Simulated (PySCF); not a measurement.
Vertical excitations of a molecule C2H6FNSi from TDA-ωB97X/def2-SVPD (PySCF), as energy in eV (oscillator strength): 6.89 (0.010), 7.22 (0.037), 7.76 (0.588), 8.17 (0.026), 8.24 (0.094), 8.76 (0.009), 9.03 (0.020), 9.07 (0.026), 9.17 (0.052), 9.22 (0.022). Lowest triplet (TDA): 4.31 eV. The structure is a stationary point at ωB97X-D3(BJ)/def2-SVP. One conformer was computed; it need not be the lowest.

**Question.** Which molecule gave these data?
A. C=C[SiH](N)F
B. CN(C)[Si]F
C. N[SiH2]/C=C/F
D. C=C(F)[SiH2]N

**Answer.** A, C=C[SiH](N)F
